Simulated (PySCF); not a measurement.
CH$_{6}$SSiZn, singlet, geometry from GFN2-xTB (such geometries of metal compounds can be far from the true shape), atoms displaced at random by about 0.03 Å a coordinate; PBE0/STO-3G, gradient (PySCF).

Input for PySCF:
```python
from pyscf import gto, scf, dft

mol = gto.M(
    atom='''
Zn    0.322220    0.111267    0.134459
S    -0.259139   -0.536696   -1.997945
C    -2.057258   -0.975580   -1.709144
H    -2.157522   -1.794315   -0.994812
H    -2.384561   -1.324494   -2.669854
H    -2.543772   -0.066031   -1.431997
Si    0.820560    0.825322    2.389190
H     0.203810   -0.046848    3.394608
H     0.320223    2.189468    2.656987
H     2.291709    0.816207    2.745193
''',
    basis='sto-3g',
    charge=0,
    spin=0,
    verbose=4,
)

mf = dft.RKS(mol)
mf.xc = 'pbe0'
mf.kernel()
g = mf.nuc_grad_method()
grad = g.kernel()
```

Predict the main parts of the log of this PySCF run.


```
PySCF version 2.14.0

[INPUT] verbose = 4
[INPUT] num. atoms = 10
[INPUT] num. electrons = 72
[INPUT] charge = 0
[INPUT] spin (= nelec alpha-beta = 2S) = 0
[INPUT] symmetry False subgroup None
[INPUT] Mole.unit = angstrom
[INPUT] Symbol           X                Y                Z      unit          X                Y                Z       unit  Magmom
[...]
nuclear repulsion = 367.396841587347
number of shells = 27
number of NR pGTOs = 141
number of NR cGTOs = 47
basis = sto-3g
ecp = {}

******** <class 'pyscf.dft.rks.RKS'> ********
method = RKS
initial guess = minao
damping factor = 0
level_shift factor = 0
DIIS = <class 'pyscf.scf.diis.CDIIS'>
diis_start_cycle = 1
diis_space = 8
diis_damp = 0
SCF conv_tol = 1e-09
SCF conv_tol_grad = None
SCF max_cycles = 50
direct_scf = True
direct_scf_tol = 1e-13
XC library pyscf.dft.libxc version 7.1.2
    S. Lehtola, C. Steigemann, M. J. T. Oliveira, and M. A. L. Marques,  SoftwareX 7, 1–5 (2018)
XC functionals = pbe0
    C. Adamo and V. Barone,  J. Chem. Phys. 110, 6158 (1999)
    M. Ernzerhof and G. E. Scuseria,  J. Chem. Phys. 110, 5029 (1999)
radial grids:
    Treutler-Ahlrichs [JCP 102, 346 (1995); DOI:10.1063/1.469408] (M4) radial grids

becke partition: Becke, JCP 88, 2547 (1988); DOI:10.1063/1.454033
pruning grids: <function nwchem_prune>
grids dens level: 3
symmetrized grids: False
atomic radii adjust function: <function treutler_atomic_radii_adjust>
small_rho_cutoff = 0
Set gradient conv threshold to 3.16228e-05
Initial guess from minao.
tot grids = 131672
init E= -2476.78934194289

WARN: HOMO -0.0987284773267498 == LUMO -0.0981892449577789

cycle= 1 E= -2471.3707112404  delta_E= 5.42  |g|= 4.16  |ddm|= 6.23
[...]
cycle= 2 E= -2471.15656829056  delta_E= 0.214  |g|= 1.99  |ddm|= 6.43
[...]
cycle= 3 E= -2426.03666939978  delta_E= 45.1  |g|= 4.93  |ddm|= 14.5

WARN: HOMO 0.124436105734832 == LUMO 0.124666471027789

cycle= 4 E= -2475.41504596643  delta_E= -49.4  |g|= 2.07  |ddm|=   12
[...]
cycle= 5 E= -2461.14916509816  delta_E= 14.3  |g|= 3.62  |ddm|= 5.08
[...]
cycle= 6 E= -2461.14329741447  delta_E= 0.00587  |g|= 3.62  |ddm|= 0.00568
[...]
cycle= 7 E= -2461.37913982964  delta_E= -0.236  |g|= 3.57  |ddm|= 2.18
[...]
cycle= 8 E= -2461.31247113711  delta_E= 0.0667  |g|= 3.41  |ddm|= 2.55
[...]
cycle= 9 E= -2461.45178542743  delta_E= -0.139  |g|=  3.5  |ddm|= 0.627
[...]
cycle= 10 E= -2463.95226107441  delta_E= -2.5  |g|= 5.34  |ddm|= 2.43
[...]
[...]
[...]
cycle= 32 E= -2479.18125741059  delta_E= 0.00015  |g|= 0.12  |ddm|= 0.0626
[...]
cycle= 33 E= -2479.18075841607  delta_E= 0.000499  |g|= 0.119  |ddm|= 0.115
[...]
cycle= 34 E= -2479.18056069295  delta_E= 0.000198  |g|= 0.131  |ddm|= 0.0822
[...]
cycle= 35 E= -2479.18280635565  delta_E= -0.00225  |g|= 0.0757  |ddm|= 0.207
[...]
cycle= 36 E= -2479.18734128489  delta_E= -0.00453  |g|= 0.0875  |ddm|= 0.481
[...]
cycle= 37 E= -2479.19097583632  delta_E= -0.00363  |g|= 0.0609  |ddm|= 0.364
[...]
cycle= 38 E= -2479.19258650978  delta_E= -0.00161  |g|= 0.0702  |ddm|= 0.357
[...]
cycle= 39 E= -2479.19291868397  delta_E= -0.000332  |g|= 0.0627  |ddm|= 0.0489
[...]
cycle= 40 E= -2479.19351570519  delta_E= -0.000597  |g|= 0.0628  |ddm|= 0.201
[...]
cycle= 41 E= -2479.19297606567  delta_E= 0.00054  |g|= 0.0748  |ddm|= 0.078
[...]
cycle= 42 E= -2479.19436976994  delta_E= -0.00139  |g|= 0.0484  |ddm|= 0.364
[...]
cycle= 43 E= -2479.1950739847  delta_E= -0.000704  |g|= 0.00555  |ddm|= 0.134
[...]
cycle= 44 E= -2479.19516771954  delta_E= -9.37e-05  |g|= 0.0101  |ddm|= 0.0954
[...]
cycle= 45 E= -2479.19521097816  delta_E= -4.33e-05  |g|= 0.0058  |ddm|= 0.0625
[...]
cycle= 46 E= -2479.19522164667  delta_E= -1.07e-05  |g|= 0.00419  |ddm|= 0.0216
[...]
cycle= 47 E= -2479.1952357693  delta_E= -1.41e-05  |g|= 0.00121  |ddm|= 0.0239
[...]
cycle= 48 E= -2479.19524352586  delta_E= -7.76e-06  |g|= 0.000652  |ddm|= 0.0236
[...]
cycle= 49 E= -2479.19524590219  delta_E= -2.38e-06  |g|= 0.00116  |ddm|= 0.0133
[...]
cycle= 50 E= -2479.19524782349  delta_E= -1.92e-06  |g|= 0.000378  |ddm|= 0.0148
SCF not converged.
SCF energy = -2479.19524782349

WARN: Ground state RKS not converged

******** <class 'pyscf.grad.rks.Gradients'> for <class 'pyscf.dft.rks.RKS'> ********
unit = Eh/Bohr
grid_response = False
--------------- RKS gradients ---------------
         x                y                z
0 Zn     0.0063286444     0.0071672453     0.0359030707
1 S    -0.0042220018    -0.0151103492    -0.0826151922
2 C    -0.0555658292     0.0043169649     0.0092025765
3 H     0.0050316278    -0.0025572388    -0.0070821498
4 H     0.0157939035     0.0042376664     0.0157662073
5 H     0.0222776128    -0.0118437195    -0.0098273887
6 Si    -0.0089990218     0.0092758579     0.0226876606
7 H    -0.0025491788    -0.0061444368     0.0057110707
8 H    -0.0054254872     0.0125891853     0.0019985152
9 H     0.0273423925    -0.0019418466     0.0081290173
----------------------------------------------
```

The run did not converge; its last values are not results.
